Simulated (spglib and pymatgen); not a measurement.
Film: KP, P2₁2₁2₁ (No. 19), a = 6.0281 Å, b = 6.5411 Å, c = 11.3536 Å, α = β = γ = 90.00°.

Substrate: Cu, Fm-3m (No. 225), a = b = c = 3.5774 Å, α = β = γ = 90.00°; face (001).

Problem. How well do low-index faces of KP match Cu (001)? Give a small common cell within about 3 % in length and 1 % in angle.

Solution. Several could match; the one computed here: lattice matching after Zur and McGill, cells up to 250 Å², about 3 % in length and 1 % in angle, strain as put on the film; geometry alone, chemistry at the interface ignored.

```
film face  film meshes  substrate meshes  area (Å²)  side 1 (Å)  side 2 (Å)  angle (°)  strain 1 (%)  strain 2 (%)
---------  -----------  ----------------  ---------  ----------  ----------  ---------  ------------  ------------
(100)                3                35      224.0       12.90       17.71       78.7          -1.6          +2.2
(010)                3                33      211.2       12.90       16.97       74.7          +0.3          +2.5
(001)                5                32      204.8        9.12       22.63       82.9          +2.5          +1.4
(110)                2                32      204.8       14.31       14.75       76.0          -0.8          +2.3
```

Cu: Coordinates from mp-30 of the Materials Project (computed, not measured).

The structure is the DFT-relaxed one (GGA, GGA+U or r2SCAN) of Materials Project entry mp-7441. (spglib and pymatgen; tolerance 0.01 Å.)
